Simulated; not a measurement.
Input for (Z)-4-aminobut-2-enenitrile (C4H6N2), SMILES N#C/C=C\CN, PBE-D3(BJ)/def2-SVP.

Input for the program:
```yaml
crystal:
  periodic: [false, false, false]
  atoms:
    - {symbol: N, position_ang: [2.50253912, 0.83079517, -0.56809367]}
    - {symbol: C, position_ang: [1.77176018, 0.04031395, -0.13097233]}
    - {symbol: C, position_ang: [0.88586929, -0.93973010, 0.42018557]}
    - {symbol: C, position_ang: [-0.45223034, -0.88639978, 0.28865414]}
    - {symbol: C, position_ang: [-1.22805761, 0.16829308, -0.44089395]}
    - {symbol: N, position_ang: [-2.35672264, 0.60978195, 0.37054981]}
    - {symbol: H, position_ang: [1.35887034, -1.76121137, 0.96595201]}
    - {symbol: H, position_ang: [-1.05725473, -1.66909558, 0.75784816]}
    - {symbol: H, position_ang: [-0.54267103, 0.97101348, -0.77952581]}
    - {symbol: H, position_ang: [-1.63443057, -0.29798500, -1.35803873]}
    - {symbol: H, position_ang: [-2.98068734, 1.20061816, -0.17726802]}
    - {symbol: H, position_ang: [-2.02859130, 1.17775744, 1.15199899]}
basis:
  gaussian:
    orbitals: def2-SVP
hamiltonian:
  xc: pbe
  dispersion: d3bj
relax: {f_tol: 0.002, max_steps: 200}
```

Output:

```
WARN dft: RAYON_NUM_THREADS=1 ignored (pool sized by the plan → 1); use --threads N
Functional definition: PBE
integrals: 0.06 GiB planned
1324 factors; their error is unknown
mean field: 0.33 GiB planned
mean field evaluation 1: about -7198.8026 eV, gradient 6.9e1 eV
mean field evaluation 2: about -7182.9823 eV, gradient 1.1e2 eV
mean field evaluation 4: about -7209.8642 eV, gradient 1.1e1 eV
mean field evaluation 8: about -7210.1249 eV, gradient 1.4e-1 eV
mean field evaluation 16: about -7210.0475 eV, gradient 1.1e-3 eV
mean field -7210.04744996 eV, -264.9643566404 hartree, gradient 4.6e-5 eV, S^2 0.000000; 0 other end points of the search recorded, 0 dependent functions left out
the calculation of the forces begins
reference -7210.04748437 eV, -264.9643579049 hartree; 22, 22 occupied and 92, 92 virtual orbitals, 1324 factors
relax step   1: F+E_penalty+E_count = -7210.29997723 eV  Δ(F+E_penalty+E_count) = +0.000e0 eV  max|allowed force component| = 1.069e0 eV/Å  Δτ_max = 0.0000 Å  (32 SCF iters, accepted)
these checks for a lower state are left out or cut short: starts, cluster_reference, orbital_swaps, neighbouring_geometries, increment
integrals: 0.06 GiB planned
1324 factors; their error is unknown
mean field: 0.33 GiB planned
mean field -7210.06883622 eV, -264.9651425708 hartree, gradient 2.2e-5 eV, S^2 0.000000; 0 other end points of the search recorded, 0 dependent functions left out
the calculation of the forces begins
reference -7210.06887071 eV, -264.9651438384 hartree; 22, 22 occupied and 92, 92 virtual orbitals, 1324 factors
relax step   2: F+E_penalty+E_count = -7210.32055300 eV  Δ(F+E_penalty+E_count) = -2.058e-2 eV  max|allowed force component| = 1.640e-1 eV/Å  Δτ_max = 0.0172 Å  (33 SCF iters, accepted)
these checks for a lower state are left out or cut short: starts, cluster_reference, orbital_swaps, neighbouring_geometries, increment
integrals: 0.06 GiB planned
1324 factors; their error is unknown
mean field: 0.33 GiB planned
mean field evaluation 32: about -7210.0699 eV, gradient 3.5e-1 eV
mean field -7210.07009077 eV, -264.9651886747 hartree, gradient 2.2e-5 eV, S^2 0.000000; 0 other end points of the search recorded, 0 dependent functions left out
the calculation of the forces begins
reference -7210.07012530 eV, -264.9651899436 hartree; 22, 22 occupied and 92, 92 virtual orbitals, 1324 factors
relax step   3: F+E_penalty+E_count = -7210.32162851 eV  Δ(F+E_penalty+E_count) = -1.076e-3 eV  max|allowed force component| = 3.000e-2 eV/Å  Δτ_max = 0.0068 Å  (33 SCF iters, accepted)
these checks for a lower state are left out or cut short: starts, cluster_reference, orbital_swaps, neighbouring_geometries, increment
integrals: 0.06 GiB planned
1324 factors; their error is unknown
mean field: 0.33 GiB planned
mean field -7210.07018078 eV, -264.9651919824 hartree, gradient 2.2e-5 eV, S^2 0.000000; 0 other end points of the search recorded, 0 dependent functions left out
the calculation of the forces begins
reference -7210.07021530 eV, -264.9651932513 hartree; 22, 22 occupied and 92, 92 virtual orbitals, 1324 factors
relax step   4: F+E_penalty+E_count = -7210.32171196 eV  Δ(F+E_penalty+E_count) = -8.345e-5 eV  max|allowed force component| = 2.034e-2 eV/Å  Δτ_max = 0.0048 Å  (33 SCF iters, accepted)
these checks for a lower state are left out or cut short: starts, cluster_reference, orbital_swaps, neighbouring_geometries, increment
integrals: 0.06 GiB planned
1324 factors; their error is unknown
mean field: 0.33 GiB planned
mean field -7210.07014295 eV, -264.9651905924 hartree, gradient 2.2e-5 eV, S^2 0.000000; 0 other end points of the search recorded, 0 dependent functions left out
the calculation of the forces begins
reference -7210.07017749 eV, -264.9651918615 hartree; 22, 22 occupied and 92, 92 virtual orbitals, 1324 factors
relax step   5: F+E_penalty+E_count = -7210.32171983 eV  Δ(F+E_penalty+E_count) = -7.871e-6 eV  max|allowed force component| = 3.082e-2 eV/Å  Δτ_max = 0.0072 Å  (34 SCF iters, accepted)
these checks for a lower state are left out or cut short: starts, cluster_reference, orbital_swaps, neighbouring_geometries, increment
integrals: 0.06 GiB planned
1324 factors; their error is unknown
mean field: 0.33 GiB planned
mean field -7210.07030074 eV, -264.9651963912 hartree, gradient 2.2e-5 eV, S^2 0.000000; 0 other end points of the search recorded, 0 dependent functions left out
the calculation of the forces begins
reference -7210.07033527 eV, -264.9651976600 hartree; 22, 22 occupied and 92, 92 virtual orbitals, 1324 factors
relax step   6: F+E_penalty+E_count = -7210.32183253 eV  Δ(F+E_penalty+E_count) = -1.127e-4 eV  max|allowed force component| = 8.961e-3 eV/Å  Δτ_max = 0.0042 Å  (34 SCF iters, accepted)
these checks for a lower state are left out or cut short: starts, cluster_reference, orbital_swaps, neighbouring_geometries, increment
integrals: 0.06 GiB planned
1324 factors; their error is unknown
mean field: 0.33 GiB planned
mean field evaluation 64: about -7210.0704 eV, gradient 2.2e-5 eV
mean field -7210.07036114 eV, -264.9651986106 hartree, gradient 2.2e-5 eV, S^2 0.000000; 0 other end points of the search recorded, 0 dependent functions left out
the calculation of the forces begins
reference -7210.07039566 eV, -264.9651998794 hartree; 22, 22 occupied and 92, 92 virtual orbitals, 1324 factors
relax step   7: F+E_penalty+E_count = -7210.32185702 eV  Δ(F+E_penalty+E_count) = -2.448e-5 eV  max|allowed force component| = 3.291e-3 eV/Å  Δτ_max = 0.0033 Å  (34 SCF iters, accepted)
these checks for a lower state are left out or cut short: starts, cluster_reference, orbital_swaps, neighbouring_geometries, increment
integrals: 0.06 GiB planned
1324 factors; their error is unknown
mean field: 0.33 GiB planned
mean field -7210.07040390 eV, -264.9652001823 hartree, gradient 2.2e-5 eV, S^2 0.000000; 0 other end points of the search recorded, 0 dependent functions left out
the calculation of the forces begins
reference -7210.07043843 eV, -264.9652014510 hartree; 22, 22 occupied and 92, 92 virtual orbitals, 1324 factors
relax step   8: F+E_penalty+E_count = -7210.32186905 eV  Δ(F+E_penalty+E_count) = -1.203e-5 eV  max|allowed force component| = 3.373e-3 eV/Å  Δτ_max = 0.0042 Å  (35 SCF iters, accepted)
these checks for a lower state are left out or cut short: starts, cluster_reference, orbital_swaps, neighbouring_geometries, increment
integrals: 0.06 GiB planned
1324 factors; their error is unknown
mean field: 0.33 GiB planned
mean field -7210.07043930 eV, -264.9652014832 hartree, gradient 2.2e-5 eV, S^2 0.000000; 0 other end points of the search recorded, 0 dependent functions left out
the calculation of the forces begins
reference -7210.07047383 eV, -264.9652027520 hartree; 22, 22 occupied and 92, 92 virtual orbitals, 1324 factors
relax step   9: F+E_penalty+E_count = -7210.32187616 eV  Δ(F+E_penalty+E_count) = -7.109e-6 eV  max|allowed force component| = 4.426e-3 eV/Å  Δτ_max = 0.0043 Å  (34 SCF iters, accepted)
these checks for a lower state are left out or cut short: starts, cluster_reference, orbital_swaps, neighbouring_geometries, increment
integrals: 0.06 GiB planned
1324 factors; their error is unknown
mean field: 0.33 GiB planned
mean field -7210.07045773 eV, -264.9652021603 hartree, gradient 2.2e-5 eV, S^2 0.000000; 0 other end points of the search recorded, 0 dependent functions left out
the calculation of the forces begins
reference -7210.07049226 eV, -264.9652034292 hartree; 22, 22 occupied and 92, 92 virtual orbitals, 1324 factors
relax step  10: F+E_penalty+E_count = -7210.32187978 eV  Δ(F+E_penalty+E_count) = -3.624e-6 eV  max|allowed force component| = 3.550e-3 eV/Å  Δτ_max = 0.0027 Å  (34 SCF iters, accepted)
these checks for a lower state are left out or cut short: starts, cluster_reference, orbital_swaps, neighbouring_geometries, increment
integrals: 0.06 GiB planned
1324 factors; their error is unknown
mean field: 0.33 GiB planned
mean field -7210.07045996 eV, -264.9652022424 hartree, gradient 2.2e-5 eV, S^2 0.000000; 0 other end points of the search recorded, 0 dependent functions left out
the calculation of the forces begins
reference -7210.07049449 eV, -264.9652035113 hartree; 22, 22 occupied and 92, 92 virtual orbitals, 1324 factors
relax step  11: F+E_penalty+E_count = -7210.32188107 eV  Δ(F+E_penalty+E_count) = -1.287e-6 eV  max|allowed force component| = 1.804e-3 eV/Å  Δτ_max = 0.0017 Å  (34 SCF iters, accepted)
integrals: 0.06 GiB planned
1324 factors; their error is unknown
mean field: 0.33 GiB planned
mean field evaluation 96: about -7182.8936 eV, gradient 1.1e2 eV
mean field -7210.07045996 eV, -264.9652022424 hartree, gradient 3.1e-5 eV, S^2 0.000000; 1 other end points of the search recorded, 0 dependent functions left out
the calculation of the forces begins
reference -7210.07049449 eV, -264.9652035113 hartree; 22, 22 occupied and 92, 92 virtual orbitals, 1324 factors
Total energy: -7210.32191560 eV, -264.9744430665 hartree
Atom 0 at     2.527290     0.822449    -0.589355 Å, force    -0.000618     0.000069    -0.000640 eV/Å
Atom 1 at     1.781149     0.030974    -0.143400 Å, force     0.000534    -0.000163     0.001316 eV/Å
Atom 2 at     0.895108    -0.940693     0.416441 Å, force     0.000697     0.000072    -0.000266 eV/Å
Atom 3 at    -0.454671    -0.880905     0.297175 Å, force    -0.000000     0.000527     0.001804 eV/Å
Atom 4 at    -1.229195     0.177009    -0.430078 Å, force    -0.001064    -0.000211    -0.001115 eV/Å
Atom 5 at    -2.378643     0.598188     0.366387 Å, force     0.000872    -0.000351     0.000020 eV/Å
Atom 6 at     1.369689    -1.771853     0.963358 Å, force    -0.000505    -0.000249    -0.000616 eV/Å
Atom 7 at    -1.064748    -1.663602     0.779223 Å, force     0.000133     0.000128    -0.000351 eV/Å
Atom 8 at    -0.534730     0.989469    -0.760153 Å, force     0.000000    -0.000270     0.000126 eV/Å
Atom 9 at    -1.618037    -0.288477    -1.365779 Å, force    -0.000066     0.000559     0.000005 eV/Å
Atom 10 at    -2.993597     1.201126    -0.192468 Å, force     0.000176    -0.000119     0.000197 eV/Å
Atom 11 at    -2.061221     1.170467     1.159044 Å, force    -0.000160     0.000008    -0.000479 eV/Å
Dipole moment:    -0.604581    -0.172375     0.160911 e Å
```

Self-consistency was reached.
